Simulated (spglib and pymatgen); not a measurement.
Tm(SiPd)$_{2}$ in I4/mmm

Space group I4/mmm (No. 139); a = b = 4.093 Å, c = 9.941 Å, α = β = γ = 90.00°

| atom | site | symmetry | x | y | z |
|---|---|---|---|---|---|
| Tm | 2a | 4/mmm | 0.0000 | 0.0000 | 0.0000 |
| Si | 4e | 4mm | 0.0000 | 0.0000 | 0.3849 |
| Pd | 4d | -4m2 | 0.0000 | 0.5000 | 0.2500 |

**Question.** What layers does a cut along (001) meet, and what is the surface unit cell?

**Answer.** Surface mesh 4.093 Å × 4.093 Å, angle 90.0°, area 16.76 Å². The stacking repeats (up to a lateral shift) every 4.971 Å. Layers (atoms within 0.1 Å grouped), per mesh:

```json
[
 {"layer": "1", "height (Å)": "0.00", "atoms": "Pd2", "gap to next (Å)": "1.34"},
 {"layer": "2", "height (Å)": "1.34", "atoms": "Si", "gap to next (Å)": "1.14"},
 {"layer": "3", "height (Å)": "2.49", "atoms": "Tm", "gap to next (Å)": "1.14"},
 {"layer": "4", "height (Å)": "3.63", "atoms": "Si", "gap to next (Å)": "1.34"}
]
```

Coordinates from mp-571485 of the Materials Project (computed, not measured). (spglib and pymatgen; tolerance 0.01 Å.)
